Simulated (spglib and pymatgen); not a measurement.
# Hg: one structure

Space group I-42d (No. 122); a = 6.454 Å, b = 6.454 Å, c = 6.689 Å, α = 90.00°, β = 90.00°, γ = 90.00°

```
atom  site  symmetry       x       y       z
----  ----  --------  ------  ------  ------
Hg      8d       .2.  0.2500  0.2957  0.3750
```

### Question
Which reflections appear in the electron diffraction pattern down [011]?

### Answer
one of each Friedel pair, out to 0.90 1/Å (kinematic intensities, thin crystal, no double diffraction; above 0.5 % of the strongest):

| hkl | g (1/Å) | d (Å) | I (%) |
|---|---|---|---|
| 0 1 -1 | 0.215 | 4.645 | 3.1 |
| 200 | 0.310 | 3.227 | 100 |
| 2 1 -1 | 0.377 | 2.650 | 9.0 |
| 2 -1 1 | 0.377 | 2.650 | 9.0 |
| 0 2 -2 | 0.431 | 2.322 | 0.5 |
| 400 | 0.620 | 1.614 | 23 |
| 0 3 -3 | 0.646 | 1.548 | 6.2 |
| 4 1 -1 | 0.656 | 1.524 | 9.5 |
| 4 -1 1 | 0.656 | 1.524 | 9.5 |
| 2 3 -3 | 0.716 | 1.396 | 7.7 |
| 2 -3 3 | 0.716 | 1.396 | 7.7 |
| 4 2 -2 | 0.755 | 1.325 | 1.5 |
| 4 -2 2 | 0.755 | 1.325 | 1.5 |
| 0 4 -4 | 0.861 | 1.161 | 12 |
| 4 3 -3 | 0.895 | 1.117 | 7.8 |
| 4 -3 3 | 0.895 | 1.117 | 7.8 |

Coordinates from mp-1096992 of the Materials Project (computed, not measured). (spglib and pymatgen; tolerance 0.01 Å.)
